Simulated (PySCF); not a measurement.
SiBr₃, SMILES Br[Si](Br)Br, multiplicity 2.

The structure is a stationary point at r2SCAN-D4/def2-SVP.

All values below come from PySCF with SMD-M06-2X/6-31G*.

Solvation free energies are E(SMD) − E(gas) at the gas-phase geometry, for 1 M in both phases. Bromine has the revised SMD18 radius of 2.60 Å. In vacuum the dipole moment is 0.90 D.

```tsv
solvent	ΔG(solv) (kcal/mol)	its non-electrostatic (CDS) part	dipole (D)
water	-2.3	-1.1	1.24
dichloromethane	(withheld)	(withheld)	(withheld)
N,N-dimethylformamide	-5.7	-4.6	1.23
```

### Question
What belongs in the gaps? (Estimate from the structure and the level; the computed values follow.)

### Answer

- dichloromethane, ΔG(solv) (kcal/mol): -6.5
- dichloromethane, its non-electrostatic (CDS) part: -5.6
- dichloromethane, dipole (D): 1.18
